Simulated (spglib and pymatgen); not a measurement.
```yaml
crystal:
  lattice:
    - [2.50924, 1.44871, 4.77972]
    - [-2.50924, 1.44871, 4.77972]
    - [0.00000, -2.89742, 4.77972]
  atoms:
    - { symbol: Mn, position: [0.63706, 0.63706, 0.63706] }
    - { symbol: Mn, position: [0.36294, 0.36294, 0.36294] }
    - { symbol: Ge, position: [0.15696, 0.15696, 0.15696] }
    - { symbol: Ge, position: [0.84304, 0.84304, 0.84304] }
    - { symbol: O, position: [0.20656, 0.56122, 0.95527] }
    - { symbol: O, position: [0.56122, 0.95527, 0.20656] }
    - { symbol: O, position: [0.95527, 0.20656, 0.56122] }
    - { symbol: O, position: [0.79344, 0.43878, 0.04473] }
    - { symbol: O, position: [0.43878, 0.04473, 0.79344] }
    - { symbol: O, position: [0.04473, 0.79344, 0.43878] }
```

### Question
Write the same structure as an XYZ file.

### Answer

```xyz
10
Lattice="2.5092 1.4487 4.7797 -2.5092 1.4487 4.7797 0.0000 -2.8974 4.7797" Properties=species:S:1:pos:R:3 pbc="T T T"
Mn     0.0000     0.0000     9.1349
Mn     0.0000     0.0000     5.2043
Ge     0.0000     0.0000     2.2506
Ge     0.0000     0.0000    12.0885
O     -0.8899    -1.6555     8.2357
O     -0.9888     1.5985     8.2357
O      1.8787     0.0571     8.2357
O      0.8899     1.6555     6.1035
O      0.9888    -1.5985     6.1035
O     -1.8787    -0.0571     6.1035
```

Structure: Materials Project mp-20798, relaxed with DFT. By spglib and pymatgen, symprec 0.01 Å.
